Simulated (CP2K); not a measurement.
CP2K 2026.2, DFT, PBE, Gaussian and plane waves, DZVP-MOLOPT bases, GTH-PBE potentials: C, long cell, atoms displaced (from the phase in space group 164, mp-990424) (C8), 8 atoms. Basis and mesh were picked for this test and aren't claimed converged.

```
Quantity                                                     Result
--------------------------------  ---------------------------------
cell                              2.46, 2.46, 48.27 Å; 90, 90, 120°
distance to the nearest atom                         1.32 to 1.40 Å
task                                                            scf
basis                                       C=DZVP-MOLOPT-SR-GTH-q4
GLOBAL/RUN_TYPE                                        ENERGY_FORCE
GLOBAL/PRINT_LEVEL                                              LOW
QS/METHOD                                                       GPW
QS/EPS_DEFAULT                                                1e-12
MGRID/CUTOFF                                                 400 Ry
MGRID/REL_CUTOFF                                              50 Ry
SCF/SCF_GUESS                                                ATOMIC
SCF/EPS_SCF                                                   1e-06
SCF/MAX_SCF                                                     150
SCF/DIAGONALIZATION/ALGORITHM                              STANDARD
SCF/ADDED_MOS                                                     6
SCF/SMEAR/METHOD                                        FERMI_DIRAC
SCF/SMEAR/ELECTRONIC_TEMPERATURE                            [K] 300
KPOINTS/SCHEME                                 MONKHORST-PACK 6 6 1
KPOINTS/GAMMA_CENTERED                                            T
GLOBAL/PREFERRED_DIAG_LIBRARY                        ELPA (default)
MGRID/NGRIDS                                            4 (default)
basis functions                                                 104
```

Settings of this run: SCF/MIXING/METHOD = BROYDEN_MIXING, SCF/MIXING/ALPHA = 0.02, SCF/MIXING/NBUFFER = 8, SCF/MIXING/BETA = 0.5, SCF/MIXING/NMIXING = 2; 2 ranks.

```
step       method  convergence  change of energy (Ha)
----  -----------  -----------  ---------------------
1     NoMix/Diag.   0.92417534              -4.53E+01
2     Broy./Diag.   0.00085767               2.08E+00
3     Broy./Diag.   0.03730737              -1.88E+00
4     Broy./Diag.   0.00025157              -8.42E-01
5     Broy./Diag.   0.00909598               2.61E-01
6     Broy./Diag.   0.00041628               1.01E-01
7     Broy./Diag.   0.00126301               8.68E-03
8     Broy./Diag.   0.00371239               2.73E-03
9     Broy./Diag.   0.00003904               8.42E-04
10    Broy./Diag.   0.00093288               9.00E-04
11    Broy./Diag.   0.00001172               4.61E-04
12    Broy./Diag.   0.00031896               1.09E-04
13    Broy./Diag.   0.00000851               7.33E-05
14    Broy./Diag.   0.00011802              -3.67E-04
…               …            …                      …
20    Broy./Diag.   0.00004350              -2.93E-04
21    Broy./Diag.   0.00006523              -2.57E-04
22    Broy./Diag.   0.00001613              -2.09E-04
23    Broy./Diag.   0.00001622              -6.23E-05
24    Broy./Diag.   0.00003154               1.90E-05
25    Broy./Diag.   0.00001467               3.33E-05
26    Broy./Diag.   0.00002715               1.22E-04
27    Broy./Diag.   0.00000989               8.84E-05
…               …            …                      …
31    Broy./Diag.   0.00005155              -4.69E-05
32    Broy./Diag.   0.00000999              -5.25E-05
33    Broy./Diag.   0.00005075              -6.01E-05
34    Broy./Diag.   0.00000124              -4.44E-05
35    Broy./Diag.   0.00002333              -5.48E-05
36    Broy./Diag.   0.00000114              -7.01E-05
37    Broy./Diag.   0.00001084               2.34E-07
38    Broy./Diag.   0.00000057              -1.32E-05
```

It converged after 38 SCF steps.

**Question.** The cycle is slow. Which setting should be changed?

**Answer.** Several could match; the one computed here: SCF/MIXING/ALPHA = 0.4 (19 SCF steps) or SCF/MIXING/ALPHA = 0.8 (19 SCF steps) or SCF/MIXING/ALPHA = 0.3 (19 SCF steps), all else kept. The other changes of this size gave: SCF/MIXING/ALPHA = 0.2 (24); SCF/MIXING/ALPHA = 0.1 (28). The first change moves the result by: energy under 0.001 meV/atom, forces (largest component) 0.15 meV/Å. Counts are of single runs.
